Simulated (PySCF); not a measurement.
Zn(Br)(GeH3) (BrGeH3Zn), SMILES [GeH3][Zn][Br].

The structure is a stationary point at ωB97X-D3(BJ)/def2-SVP. The structure was generated by enumeration; whether it is a known compound was not checked.

All values below come from ωB97X-D3(BJ)/def2-SVP (PySCF).

Frequencies are harmonic and unscaled.

Modes within 1.5 cm⁻¹ of each other (mostly degenerate sets) share a row, with their intensities summed.

Computed vibrational spectrum:
| mode | ν (cm⁻¹) | IR (km/mol) | moving atoms (share of kinetic energy) |
|---|---|---|---|
| 1–2 | 71 | 12.3 | Zn 68 %, Br 15 %, Ge 12 % |
| 3 | 198 | 5.1 | Ge 55 %, Br 43 % |
| 4 | 370 | 38.2 | Zn 70 %, Br 21 %, Ge 9 % |
| 5–6 | 429 | 8.9 | H 93 % |
| 7 | 816 | 259.5 | H 97 % |
| 8–9 | 909 | 70.4 | H 99 % |
| 10–12 | 2173 | 355.6 | H 100 % |
